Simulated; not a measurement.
A self-consistent single point of TiAl (P4mm, 2 atoms in the cell) with the unnamed code.

Method of the run: PBE (plane waves, PAW; the unnamed code).

The change in words: lattice scaled by 0.98; kpoints.mp_grid.grid: 12 12 8 → 17 17 12. Reference geometry:
```
CELL_PARAMETERS angstrom
      2.84415     0.00000     0.00000
      0.00000     2.84415     0.00000
      0.00000     0.00000     4.09035
ATOMIC_POSITIONS crystal
  Ti 0.00000 0.00000 0.01222
  Al 0.50000 0.50000 0.50000
```

Reference input (self-consistent single point, DFT, PBE, plane waves, default PAW files): basis.ecutwfc = 420 eV; kpoints.mp_grid.grid = 12 12 8; hamiltonian.xc = pbe; hamiltonian.pseudopotentials = {kind: paw} (the program's default PAW files); scf.occupations.method = gaussian; scf.occupations.width = 0.1 eV. This run's input differs from it in these lines:

Input for the unnamed code:
```diff
@@ -2,5 +2,5 @@
   lattice:
-    - [2.844150, 0.000000, 0.000000]
-    - [0.000000, 2.844150, 0.000000]
-    - [0.000000, 0.000000, 4.090350]
+    - [2.787267, 0.000000, 0.000000]
+    - [0.000000, 2.787267, 0.000000]
+    - [0.000000, 0.000000, 4.008543]
   atoms:
@@ -12,3 +12,3 @@
   mp_grid:
-    grid: [12, 12, 8]
+    grid: [17, 17, 12]
 hamiltonian:
```

Log, with long lists cut:

```
SCF iter   1: F=—  HF=-3037.956358 eV  |F-HF|=—  |Δ(HF+E_count)|=         —  Δρ=3.75e-3  dr2=4.63e-3  ethr=1.77e-3  ⟨swp⟩=4.9  Hψ=19049  notcnv=0
all-band conjugate gradients solve this SCF's bands
preconditioner: auto → none
SCF iter   2: F=—  HF=-3037.955799 eV  |F-HF|=—  |Δ(HF+E_count)|=   5.60e-4  Δρ=2.27e-3  dr2=2.24e-3  ethr=3.09e-5  ⟨swp⟩=1.0  Hψ=6300  notcnv=0
SCF iter   3: F=—  HF=-3037.955482 eV  |F-HF|=—  |Δ(HF+E_count)|=   3.16e-4  Δρ=1.90e-4  dr2=1.13e-5  ethr=1.49e-5  ⟨swp⟩=1.9  Hψ=4359  notcnv=0
SCF iter   4: F=—  HF=-3037.955518 eV  |F-HF|=—  |Δ(HF+E_count)|=   3.52e-5  Δρ=1.09e-4  dr2=9.33e-6  ethr=7.51e-8  ⟨swp⟩=2.1  Hψ=5718  notcnv=0
SCF iter   5: F=—  HF=-3037.955515 eV  |F-HF|=—  |Δ(HF+E_count)|=   2.77e-6  Δρ=3.27e-5  dr2=1.86e-7  ethr=6.22e-8  ⟨swp⟩=2.0  Hψ=4706  notcnv=0
SCF iter   6: F=-3037.955515 eV  HF=-3037.955515 eV  |F-HF|=5.40e-10  |Δ(HF+E_count)|=   4.81e-8  Δρ=5.29e-6  dr2=4.38e-9  ethr=6.67e-10  ⟨swp⟩=4.5  Hψ=11892  notcnv=0
SCF 1 converged in 6 iterations: F = -3037.955515 eV  dr2 = 4.38e-9
Free energy (F): -3037.955515 eV
Internal energy: -3037.946401 eV  (E = F + TS)
E sigma→0 (E₀):  -3037.950958 eV
Entropy (-TS):   -0.009114 eV (-4.557 meV/atom)
Fermi energy:    11.517013 eV
--- Forces (eV/Å), atoms counted from 1 ---
  atom   1  Ti    -0.00000000     0.00000000    -0.32804715
  atom   2  Al    -0.00000000     0.00000000     0.32805024
--- Stress (GPa, compression-positive) ---
        5.233051       0.000000      -0.000000
        0.000000       5.233051       0.000000
       -0.000000       0.000000       5.319949
  P = ⅓ Tr σ = 5.2620 GPa (52.620 kbar)
  The stress holds the Pulay correction. Without it, at fixed plane waves, as pw.x and ABINIT print it: P = 5.2166 GPa
```

The run converged in 6 iterations. Against the reference run the free energy rises by 10.2 meV/atom, the pressure goes from -1.97 to 5.26 GPa and the largest force goes from 0.273 to 0.328 eV/Å.

The starting cell has typed, rounded lattice constants, without a prior relaxation at this level. Its lattice was rescaled by up to half a per cent. One atom was moved a little off its site on purpose. For this run, on top of that: lattice scaled by 0.98. Spin polarisation is off. With a pressure of about 5 GPa the cell is away from its equilibrium volume at this level. The unnamed code's pressure includes its estimate of the finite-basis (Pulay) stress.
